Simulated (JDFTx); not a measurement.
An input for JDFTx (a modified build) (BeBr2 monolayer, CANDLE, water, 0.5 M KF; bohr, hartree) and the course of its log:

```
lattice \
  10.5020017595 0.0000000000 0.0000000000 \
  0.0000000000 10.8340455369 0.0000000000 \
  0.0000000000 0.0000000000 34.7709606931
coords-type Lattice
ion Be 0.7500000000 0.5000000000 0.0000000000 0
ion Be 0.2500000000 0.5000000000 0.0000000000 0
ion Br 0.0000000000 0.7089316831 -0.0657344470 0
ion Br 0.5000000000 0.2910683169 -0.0657344470 0
ion Br 0.0000000000 0.2910683169 0.0657344470 0
ion Br 0.5000000000 0.7089316831 0.0657344470 0
ion-species pseudo/be_pbe_v1.4.upf
ion-species pseudo/br_pbe_v1.4.upf
elec-cutoff 20 100
elec-ex-corr gga-PBE
coulomb-interaction Slab 001
coulomb-truncation-embed 0 0 0
kpoint-folding 4 4 1
elec-smearing Fermi 0.003
elec-n-bands 24
target-mu -0.032707
electronic-scf nIterations 100 energyDiffThreshold 1e-07
fluid LinearPCM
pcm-variant CANDLE
fluid-solvent H2O
fluid-cation K+ 0.5
fluid-anion F- 0.5
fluid-minimize nIterations 400 knormThreshold 1e-12
wavefunction read f0.wfns
elec-initial-eigenvals f0.eigenvals
elec-initial-fillings read f0.fillings
fluid-initial-state f0.fluidState
dump-name f0_u0.$VAR
dump End State Ecomponents EigStats BandEigs Forces ElecDensity IonicPositions Fillings Kpoints Dtot FluidDebug BoundCharge FluidDensity
```

```
[one cycle in 5 is shown, and the last three; fluid-solver lines are left out]
	FillingsUpdate:  mu: -0.032707000  nElectrons: 36.319061
SCF: Cycle:  0   G: -81.648380505099041   dG: -7.549e-04   |Residual|: 9.116e-03   |deigs|: 8.943e-09
	FillingsUpdate:  mu: -0.032707000  nElectrons: 36.199498
SCF: Cycle:  5   G: -81.649700110545268   dG: -3.394e-05   |Residual|: 4.003e-03   |deigs|: 1.918e-04
	FillingsUpdate:  mu: -0.032707000  nElectrons: 36.196309
SCF: Cycle: 10   G: -81.649667476565313   dG: -3.295e-05   |Residual|: 4.036e-03   |deigs|: 1.269e-04
	FillingsUpdate:  mu: -0.032707000  nElectrons: 36.384990
SCF: Cycle: 15   G: -81.650679120176719   dG: -7.198e-04   |Residual|: 5.078e-03   |deigs|: 2.596e-03
	FillingsUpdate:  mu: -0.032707000  nElectrons: 36.183334
SCF: Cycle: 20   G: -81.649538591764355   dG: -8.584e-05   |Residual|: 3.904e-03   |deigs|: 3.119e-04
	FillingsUpdate:  mu: -0.032707000  nElectrons: 36.327163
SCF: Cycle: 25   G: -81.650571987567233   dG: +2.083e-04   |Residual|: 2.173e-03   |deigs|: 6.338e-04
	FillingsUpdate:  mu: -0.032707000  nElectrons: 36.202003
SCF: Cycle: 30   G: -81.649934802295931   dG: +4.778e-04   |Residual|: 2.417e-03   |deigs|: 1.758e-03
	FillingsUpdate:  mu: -0.032707000  nElectrons: 36.702642
SCF: Cycle: 35   G: -81.653272258523359   dG: -2.835e-03   |Residual|: 5.244e-03   |deigs|: 3.633e-03
	FillingsUpdate:  mu: -0.032707000  nElectrons: 36.312659
SCF: Cycle: 40   G: -81.650526121920677   dG: +9.122e-04   |Residual|: 1.448e-03   |deigs|: 1.736e-03
	FillingsUpdate:  mu: -0.032707000  nElectrons: 36.180660
SCF: Cycle: 45   G: -81.649837759532531   dG: +3.231e-04   |Residual|: 2.190e-03   |deigs|: 1.330e-03
	FillingsUpdate:  mu: -0.032707000  nElectrons: 36.798517
SCF: Cycle: 50   G: -81.654320120080300   dG: -6.597e-04   |Residual|: 5.980e-03   |deigs|: 5.895e-04
	FillingsUpdate:  mu: -0.032707000  nElectrons: 36.366227
SCF: Cycle: 55   G: -81.650744174341042   dG: -2.440e-06   |Residual|: 1.631e-03   |deigs|: 1.570e-04
	FillingsUpdate:  mu: -0.032707000  nElectrons: 36.286912
SCF: Cycle: 60   G: -81.650378964474584   dG: -3.447e-04   |Residual|: 1.905e-03   |deigs|: 1.368e-03
	FillingsUpdate:  mu: -0.032707000  nElectrons: 36.266880
SCF: Cycle: 65   G: -81.650307178030161   dG: +3.111e-06   |Residual|: 1.710e-03   |deigs|: 2.877e-05
	FillingsUpdate:  mu: -0.032707000  nElectrons: 36.177101
SCF: Cycle: 70   G: -81.649602744746261   dG: +2.197e-04   |Residual|: 3.606e-03   |deigs|: 7.998e-04
	FillingsUpdate:  mu: -0.032707000  nElectrons: 36.198896
SCF: Cycle: 75   G: -81.649938834619064   dG: +1.189e-03   |Residual|: 2.226e-03   |deigs|: 3.626e-03
	FillingsUpdate:  mu: -0.032707000  nElectrons: 36.243955
SCF: Cycle: 80   G: -81.644266595588974   dG: +4.251e-04   |Residual|: 1.723e-02   |deigs|: 2.603e-04
	FillingsUpdate:  mu: -0.032707000  nElectrons: 36.390009
SCF: Cycle: 85   G: -81.650783873469692   dG: -1.822e-03   |Residual|: 3.644e-03   |deigs|: 5.030e-03
	FillingsUpdate:  mu: -0.032707000  nElectrons: 36.214626
SCF: Cycle: 90   G: -81.646871700959892   dG: -3.265e-04   |Residual|: 1.219e-02   |deigs|: 4.524e-04
	FillingsUpdate:  mu: -0.032707000  nElectrons: 36.212399
SCF: Cycle: 95   G: -81.647097427405953   dG: +3.539e-04   |Residual|: 1.166e-02   |deigs|: 4.840e-04
	FillingsUpdate:  mu: -0.032707000  nElectrons: 36.365368
SCF: Cycle: 97   G: -81.650615480780189   dG: -3.060e-03   |Residual|: 3.695e-03   |deigs|: 6.836e-03
	FillingsUpdate:  mu: -0.032707000  nElectrons: 36.835834
SCF: Cycle: 98   G: -81.654479166529200   dG: -3.864e-03   |Residual|: 7.074e-03   |deigs|: 3.441e-03
	FillingsUpdate:  mu: -0.032707000  nElectrons: 38.276073
SCF: Cycle: 99   G: -81.683317708440072   dG: -2.884e-02   |Residual|: 2.647e-02   |deigs|: 6.800e-03
SCF: None of the convergence criteria satisfied after 100 iterations.
IonicMinimize: Iter:   0  G: -81.683317708440072  |grad|_K:  0.000e+00
IonicMinimize: Converged (|grad|_K<1.000000e-04).
```

This run gave no converged result. The electronic loop ended without meeting its threshold, so the last energy, electron count and forces aren't results.
